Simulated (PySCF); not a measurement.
Gas-phase reaction: 3 C4H10 (n-butane) = 3 C3H8 + C3H6 (cyclic)

Computed with PySCF (xtb for GFN2) and rigid-rotor harmonic-oscillator thermochemistry at 1 bar. 'Table' is the NASA 1993 thermochemical table (part measured, part estimated). † marks an energy on the PBE0/def2-TZVP geometry and frequencies; other levels use their own. MP2 freezes the core. All species are closed-shell singlets. B3LYP is the form with VWN-RPA correlation. MP2 isn't extrapolated to the basis-set limit.

```csv
level,"ΔH°(298 K), kJ"
table,116.6
B3LYP/def2-TZVP†,98.3
BLYP/def2-TZVP†,(withheld)
GFN2-xTB,107.4
M06-2X/def2-TZVP†,(withheld)
MP2/def2-SVP†,121.8
MP2/def2-TZVPP†,116.4
PBE/def2-TZVP†,(withheld)
r2SCAN/def2-TZVP†,(withheld)
```

Complete the blanks.


- BLYP/def2-TZVP†, ΔH°(298 K), kJ: 88.9
- M06-2X/def2-TZVP†, ΔH°(298 K), kJ: 104.4
- PBE/def2-TZVP†, ΔH°(298 K), kJ: 101.0
- r2SCAN/def2-TZVP†, ΔH°(298 K), kJ: 110.5
